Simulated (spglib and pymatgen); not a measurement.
Total pair distribution g(r) of the ideal crystal, all pairs weighted alike, broadened by a Gaussian of σ = 0.08 Å:

(r (Å), g(r)): (1.5, 0.00); (1.6, 0.01); (1.7, 0.39); (1.8, 2.87); (1.9, 4.46); (2.0, 1.46); (2.1, 0.10); (2.2, 0.00); (2.3, 0.00); (2.4, 0.00); (2.5, 0.00); (2.6, 0.00); (2.7, 0.00); (2.8, 0.01); (2.9, 0.49); (3.0, 3.39); (3.1, 5.02); (3.2, 1.60); (3.3, 0.12); (3.4, 0.13); (3.5, 1.47); (3.6, 3.53); (3.7, 1.77); (3.8, 0.19); (3.9, 0.00); (4.0, 0.00); (4.1, 0.01); (4.2, 0.23); (4.3, 1.21); (4.4, 1.39); (4.5, 0.40); (4.6, 0.46); (4.7, 1.79); (4.8, 1.56); (4.9, 0.31); (5.0, 0.09); (5.1, 0.11); (5.2, 0.89); (5.3, 3.03); (5.4, 2.20); (5.5, 0.62); (5.6, 1.45); (5.7, 1.52); (5.8, 0.54); (5.9, 0.54); (6.0, 0.47)

Question: To which candidate does the pair distribution belong?
A. TaC, Fm-3m (No. 225), a = b = c = 4.4678 Å, α = β = γ = 90.00°
B. SiC, P6₃mc (No. 186), a = b = 3.0772 Å, c = 20.1256 Å, α = β = 90.00°, γ = 120.00°
C. CoSi2, Fm-3m (No. 225), a = b = c = 5.3128 Å, α = β = γ = 90.00°
D. SiRu, Pm-3m (No. 221), a = b = c = 2.9161 Å, α = β = γ = 90.00°

Answer: B, SiC, P6₃mc (No. 186), a = b = 3.0772 Å, c = 20.1256 Å, α = β = 90.00°, γ = 120.00°

Other candidates: SiRu, DFT-relaxed, Materials Project mp-381; CoSi2, DFT-relaxed, Materials Project mp-2379; TaC, DFT-relaxed, Materials Project mp-1086.

Coordinates from mp-567505 of the Materials Project (computed, not measured). By spglib and pymatgen, symprec 0.01 Å.
